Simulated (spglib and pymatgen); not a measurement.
Space group C2/m (No. 12); a = 22.9757 Å, b = 3.6814 Å, c = 9.8204 Å, α = γ = 90.00°, β = 92.26°

```
atom  site  symmetry       x       y       z
----  ----  --------  ------  ------  ------
V       4i         m  0.1881  0.0000  0.5343
V       4i         m  0.3948  0.0000  0.0583
V       4i         m  0.2581  0.0000  0.2334
V       4i         m  0.1229  0.0000  0.1974
Hg      4i         m  0.4825  0.0000  0.3731
O       4i         m  0.1807  0.0000  0.3332
O       4i         m  0.2288  0.0000  0.7168
O       4i         m  0.2896  0.0000  0.4600
O       4i         m  0.3380  0.0000  0.1610
O       4i         m  0.4566  0.0000  0.1590
O       4i         m  0.3997  0.5000  0.0008
O       4i         m  0.1264  0.5000  0.1446
O       4i         m  0.1194  0.0000  0.5704
O       4i         m  0.2184  0.0000  0.0915
O       4i         m  0.0634  0.0000  0.2838
```

Primitive lattice vectors (Å):
```
11.4878  -1.8407   0.0000
11.4878   1.8407   0.0000
-0.3870   0.0000   9.8128
```

Task: Compute the reciprocal basis b1, b2, b3 (a_i·b_j = 2π δ_ij).

Result: rows in 1/Å:
```
 0.2735  -1.7068   0.0108
 0.2735   1.7068   0.0108
 0.0000   0.0000   0.6403
```

Zone volume 0.5977 Å⁻³.

Task: How many irreducible k-points remain of a Γ-centred 10×10×4 mesh, with time reversal?

Result: 117 of 400.

Coordinates from mp-554760 of the Materials Project (computed, not measured). Analysis: spglib and pymatgen, 0.01 Å.
